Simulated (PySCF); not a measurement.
Gas-phase reaction: SnF₄ + Cl₂ → SnCl₂ + 2 F₂

Method: PySCF energies plus ideal-gas RRHO corrections (1 bar). † marks an energy on the PBE0/def2-TZVP geometry and frequencies. CCSD(T) freezes the core. All species are closed-shell singlets. Sn: scalar-relativistic def2 core potential, no spin-orbit coupling. CCSD(T) isn't extrapolated to the basis-set limit; its ΔH°(298 K) is 797.2 kJ in def2-SVP and 850.0 kJ in def2-TZVPP. The harmonic model lacks anharmonicity and excited electronic states, which grow with temperature; levels with a mode under 35 cm⁻¹ are left out. Soft modes under 120 cm⁻¹ make the harmonic entropy rough for SnCl₂.

ΔH° and ΔS° at 298 K: BLYP/def2-TZVP† 778 kJ, 163 J/K; CCSD(T)/def2-TZVPP† 850 kJ, 163 J/K; PBE/def2-TZVP† 792 kJ, 163 J/K.

**Question.** With the heat capacities included, give log10 K (1 bar) at 800, 1200, 1800, 2000, 2500 K from BLYP/def2-TZVP†, CCSD(T)/def2-TZVPP†, PBE/def2-TZVP†.

**Answer.** 
```json
[
 {"T (K)": "800", "BLYP/def2-TZVP†": "-42.5", "CCSD(T)/def2-TZVPP†": "-47.2", "PBE/def2-TZVP†": "-43.4"},
 {"T (K)": "1200", "BLYP/def2-TZVP†": "-25.7", "CCSD(T)/def2-TZVPP†": "-28.9", "PBE/def2-TZVP†": "-26.3"},
 {"T (K)": "1800", "BLYP/def2-TZVP†": "-14.6", "CCSD(T)/def2-TZVPP†": "-16.7", "PBE/def2-TZVP†": "-15.1"},
 {"T (K)": "2000", "BLYP/def2-TZVP†": "-12.4", "CCSD(T)/def2-TZVPP†": "-14.3", "PBE/def2-TZVP†": "-12.8"},
 {"T (K)": "2500", "BLYP/def2-TZVP†": "-8.5", "CCSD(T)/def2-TZVPP†": "-10.0", "PBE/def2-TZVP†": "-8.8"}
]
```
